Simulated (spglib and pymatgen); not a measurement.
```cif
data_Ce4Pt4Si8
_chemical_formula_sum 'Ce4 Si8 Pt4'
_space_group_name_H-M_alt 'Cmcm'
_space_group_IT_number 63
_space_group_name_Hall '-C 2c 2'
_cell_length_a 4.27770
_cell_length_b 16.79877
_cell_length_c 4.21110
_cell_angle_alpha 90.000
_cell_angle_beta 90.000
_cell_angle_gamma 90.000
loop_
_atom_site_label
_atom_site_type_symbol
_atom_site_symmetry_multiplicity
_atom_site_Wyckoff_symbol
_atom_site_fract_x
_atom_site_fract_y
_atom_site_fract_z
_atom_site_occupancy
Ce1 Ce 4 c 0.00000 0.60401 0.25000 1
Si1 Si 4 c 0.00000 0.03559 0.75000 1
Si2 Si 4 c 0.00000 0.25091 0.25000 1
Pt1 Pt 4 c 0.00000 0.17913 0.75000 1
```

Task: Do the factor-group analysis of the Γ-point phonons.

Result: Point group mmm, 8 atoms in the primitive cell, 24 modes. Γ = 4Ag + 4B1g + 4B3g + 4B1u + 4B2u + 4B3u. Acoustic: B1u + B2u + B3u. IR active: 3B1u + 3B2u + 3B3u. Raman active: 4Ag + 4B1g + 4B3g. Silent: none. (Labels as in phonopy's character tables, standard setting.)

Structure: Materials Project mp-3284, relaxed with DFT. Worked out with spglib and pymatgen to 0.01 Å.
